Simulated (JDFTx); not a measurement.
An input for JDFTx (a modified build) (YAl(001), linear PCM (GLSSA13), water, 2 M NaCl; bohr, hartree) and the course of its log:

```
lattice \
  7.5666334784 -3.7833167392 0.0000000000 \
  0.0000000000 10.8564198942 0.0000000000 \
  0.0000000000 0.0000000000 42.5188378041
coords-type Lattice
ion Al 0.5666882284 0.1333764568 -0.1466256892 0
ion Al 0.4318100000 0.8636200000 -0.0481906670 0
ion Al 0.5681900000 0.1363800000 0.0481906670 0
ion Al 0.4333117716 0.8666235432 0.1466256892 0
ion Y 0.8527245029 0.7054490058 -0.1418593307 0
ion Y 0.1488500000 0.2977000000 -0.0481906670 0
ion Y 0.8511500000 0.7023000000 0.0481906670 0
ion Y 0.1472754971 0.2945509942 0.1418593307 0
ion-species pseudo/al_pbe_v1.upf
ion-species pseudo/y_pbe_v1.4.upf
elec-cutoff 20 100
elec-ex-corr gga-PBE
coulomb-interaction Slab 001
coulomb-truncation-embed 0 0 0
kpoint-folding 6 6 1
elec-smearing Fermi 0.01
elec-n-bands 42
target-mu -0.038219
electronic-scf nIterations 100 energyDiffThreshold 1e-07
fluid LinearPCM
pcm-variant GLSSA13
fluid-solvent H2O
fluid-cation Na+ 2
fluid-anion Cl- 2
fluid-minimize nIterations 400 knormThreshold 1e-12
wavefunction read f0.wfns
elec-initial-eigenvals f0.eigenvals
elec-initial-fillings read f0.fillings
fluid-initial-state f0.fluidState
dump-name f0_u0.$VAR
dump End State Ecomponents EigStats BandEigs Forces ElecDensity IonicPositions Fillings Kpoints Dtot FluidDebug BoundCharge FluidDensity
```

```
[one cycle in 5 is shown, and the last three; fluid-solver lines are left out]
	FillingsUpdate:  mu: -0.038219000  nElectrons: 61.503443
SCF: Cycle:  0   G: -156.970525000781748   dG: +3.464e+00   |Residual|: 1.382e-01   |deigs|: 7.898e-06
	FillingsUpdate:  mu: -0.038219000  nElectrons: 57.724046
SCF: Cycle:  5   G: -160.234902372619928   dG: +9.106e-02   |Residual|: 4.285e-02   |deigs|: 4.621e-03
	FillingsUpdate:  mu: -0.038219000  nElectrons: 58.257465
SCF: Cycle: 10   G: -160.395559273869026   dG: -3.725e-02   |Residual|: 3.354e-02   |deigs|: 1.274e-02
	FillingsUpdate:  mu: -0.038219000  nElectrons: 57.573112
SCF: Cycle: 15   G: -160.079115205345289   dG: +5.664e-02   |Residual|: 4.946e-02   |deigs|: 9.485e-03
	FillingsUpdate:  mu: -0.038219000  nElectrons: 57.466242
SCF: Cycle: 20   G: -160.430026463700159   dG: -1.477e-01   |Residual|: 2.817e-02   |deigs|: 6.527e-03
	FillingsUpdate:  mu: -0.038219000  nElectrons: 46.031628
SCF: Cycle: 25   G: -149.076215047420902   dG: +1.391e-01   |Residual|: 2.719e-01   |deigs|: 1.051e-03
	FillingsUpdate:  mu: -0.038219000  nElectrons: 59.164681
SCF: Cycle: 30   G: -160.109065475598413   dG: +1.457e-01   |Residual|: 4.349e-02   |deigs|: 2.627e-03
	FillingsUpdate:  mu: -0.038219000  nElectrons: 59.999935
SCF: Cycle: 35   G: -159.730159979553918   dG: +3.509e-02   |Residual|: 6.118e-02   |deigs|: 3.041e-04
	FillingsUpdate:  mu: -0.038219000  nElectrons: 57.984150
SCF: Cycle: 40   G: -160.355786608010419   dG: -2.300e-03   |Residual|: 3.043e-02   |deigs|: 1.186e-03
	FillingsUpdate:  mu: -0.038219000  nElectrons: 56.765740
SCF: Cycle: 45   G: -160.421434732935325   dG: -2.596e-02   |Residual|: 1.313e-02   |deigs|: 3.064e-03
	FillingsUpdate:  mu: -0.038219000  nElectrons: 56.677327
SCF: Cycle: 50   G: -160.420386319721047   dG: +1.883e-02   |Residual|: 1.143e-02   |deigs|: 1.519e-03
	FillingsUpdate:  mu: -0.038219000  nElectrons: 56.403659
SCF: Cycle: 55   G: -160.439751539640071   dG: -1.401e-03   |Residual|: 6.332e-03   |deigs|: 2.457e-03
	FillingsUpdate:  mu: -0.038219000  nElectrons: 56.874767
SCF: Cycle: 60   G: -160.429001848098295   dG: +1.243e-02   |Residual|: 9.870e-03   |deigs|: 1.191e-03
	FillingsUpdate:  mu: -0.038219000  nElectrons: 54.597560
SCF: Cycle: 65   G: -159.697908395491822   dG: -2.242e-02   |Residual|: 6.081e-02   |deigs|: 2.919e-04
	FillingsUpdate:  mu: -0.038219000  nElectrons: 56.557518
SCF: Cycle: 70   G: -160.389274439880040   dG: -1.710e+00   |Residual|: 2.276e-02   |deigs|: 1.267e-02
	FillingsUpdate:  mu: -0.038219000  nElectrons: 56.662931
SCF: Cycle: 75   G: -160.440318405872716   dG: +2.663e-04   |Residual|: 7.922e-03   |deigs|: 2.701e-04
	FillingsUpdate:  mu: -0.038219000  nElectrons: 56.694135
SCF: Cycle: 80   G: -160.442658401535823   dG: -1.468e-02   |Residual|: 5.053e-03   |deigs|: 1.317e-03
	FillingsUpdate:  mu: -0.038219000  nElectrons: 56.673105
SCF: Cycle: 85   G: -160.437674331977718   dG: +1.774e-03   |Residual|: 6.520e-03   |deigs|: 1.906e-04
	FillingsUpdate:  mu: -0.038219000  nElectrons: 56.783787
SCF: Cycle: 90   G: -160.425446050933772   dG: +2.783e-04   |Residual|: 9.991e-03   |deigs|: 2.306e-05
	FillingsUpdate:  mu: -0.038219000  nElectrons: 56.780353
SCF: Cycle: 95   G: -160.448142194933666   dG: -9.733e-03   |Residual|: 8.169e-03   |deigs|: 3.713e-03
	FillingsUpdate:  mu: -0.038219000  nElectrons: 56.815547
SCF: Cycle: 97   G: -160.451429523196367   dG: -2.964e-03   |Residual|: 1.075e-02   |deigs|: 8.882e-04
	FillingsUpdate:  mu: -0.038219000  nElectrons: 56.938057
SCF: Cycle: 98   G: -160.455222444048530   dG: -3.793e-03   |Residual|: 1.423e-02   |deigs|: 1.148e-03
	FillingsUpdate:  mu: -0.038219000  nElectrons: 56.851276
SCF: Cycle: 99   G: -160.450933143908173   dG: +4.289e-03   |Residual|: 1.013e-02   |deigs|: 1.290e-03
SCF: None of the convergence criteria satisfied after 100 iterations.
IonicMinimize: Iter:   0  G: -160.450933143908173  |grad|_K:  0.000e+00
IonicMinimize: Converged (|grad|_K<1.000000e-04).
```

This run gave no converged result. The electronic loop ended without meeting its threshold, so the last energy, electron count and forces aren't results.
